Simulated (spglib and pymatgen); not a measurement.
An unreduced description of a crystal follows.

```
Ho4Ga12Pt
1.0
    0.00000     0.00000     8.52288
    4.26144     4.26144     4.26144
   -4.26144     4.26144    -4.26144
Ga Ho Pt
12 4 1
Direct
  0.22297   0.93223   0.58789
  0.77125   0.13395   0.38617
  0.47297   0.13395   0.78961
  0.97297   0.68223   0.33789
  0.22297   0.18223   0.33789
  0.17469   0.43223   0.08789
  0.47297   0.73051   0.38617
  0.17469   0.73051   0.78961
  0.77125   0.43223   0.08789
  0.72297   0.68223   0.83789
  0.72297   0.93223   0.58789
  0.97297   0.18223   0.83789
  0.97297   0.93223   0.08789
  0.97297   0.43223   0.58789
  0.47297   0.93223   0.08789
  0.47297   0.43223   0.58789
  0.47297   0.43223   0.08789
```

Problem. Determine the space group and list the independent atoms.

Solution. Cubic, point group m-3m, Pearson symbol cI34; the primitive cell holds 17 atoms. Sites, in one of the equivalent choices of origin:

Space group Im-3m (No. 229); a = b = c = 8.523 Å, α = β = γ = 90.00°

```
atom  site  symmetry       x       y       z
----  ----  --------  ------  ------  ------
Ho      8c      .-3m  0.2500  0.2500  0.2500
Ga     12e      4m.m  0.0000  0.0000  0.2983
Ga     12d     -4m.2  0.0000  0.2500  0.5000
Pt      2a      m-3m  0.0000  0.0000  0.0000
```

The structure is the DFT-relaxed one (GGA, GGA+U or r2SCAN) of Materials Project entry mp-1212255. (spglib and pymatgen; tolerance 0.01 Å.)
